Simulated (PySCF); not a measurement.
Gas-phase reaction: InH2Cl + NH3 + 2 Cl2 ⇌ InCl3.NH3 + 2 HCl

Method: PySCF energies plus ideal-gas RRHO corrections (1 bar). † marks an energy on the PBE0/def2-TZVP geometry and frequencies. MP2 and CCSD(T) freeze the core. All species are closed-shell singlets. B3LYP is the form with VWN-RPA correlation. In: scalar-relativistic def2 core potential, no spin-orbit coupling. Adducts (InCl3.NH3) have no counterpoise correction, and HF, PBE, BLYP, B3LYP and PBE0 lack dispersion. InH2Cl, InCl3.NH3: computed as isolated molecules; such fragments, hydroxides, amides, oligomers or adducts are transient or little studied in the gas. MP2 isn't extrapolated to the basis-set limit; its ΔH°(298 K) is -773.9 kJ in def2-SVP and -714.2 kJ in def2-TZVPP. CCSD(T) isn't extrapolated to the basis-set limit. The harmonic model lacks anharmonicity and excited electronic states, which grow with temperature; levels with a mode under 35 cm⁻¹ are left out. Soft modes under 120 cm⁻¹ make the harmonic entropy rough for InCl3.NH3.

ΔH° and ΔS° at 298 K: B3LYP/def2-TZVP† -624 kJ, -132 J/K; CCSD(T)/def2-SVP† -736 kJ, -132 J/K; HF/def2-TZVP† -700 kJ, -132 J/K; M06-2X/def2-TZVP† -687 kJ, -132 J/K; MP2/def2-SVP† -774 kJ, -132 J/K; PBE/def2-TZVP† -610 kJ, -132 J/K.

Problem. With the heat capacities included, give log10 K (1 bar) at 500, 1000, 1200, 1400, 2500 K from B3LYP/def2-TZVP†, CCSD(T)/def2-SVP†, HF/def2-TZVP†, M06-2X/def2-TZVP†, MP2/def2-SVP†, PBE/def2-TZVP†.

Solution. 
| T (K) | B3LYP/def2-TZVP† | CCSD(T)/def2-SVP† | HF/def2-TZVP† | M06-2X/def2-TZVP† | MP2/def2-SVP† | PBE/def2-TZVP† |
|---|---|---|---|---|---|---|
| 500 | 58.4 | 70.1 | 66.3 | 65.0 | 74.0 | 57.0 |
| 1000 | 26.1 | 32.0 | 30.1 | 29.4 | 33.9 | 25.4 |
| 1200 | 20.8 | 25.7 | 24.1 | 23.5 | 27.3 | 20.2 |
| 1400 | 17.0 | 21.2 | 19.8 | 19.3 | 22.6 | 16.5 |
| 2500 | 7.1 | 9.4 | 8.7 | 8.4 | 10.2 | 6.8 |
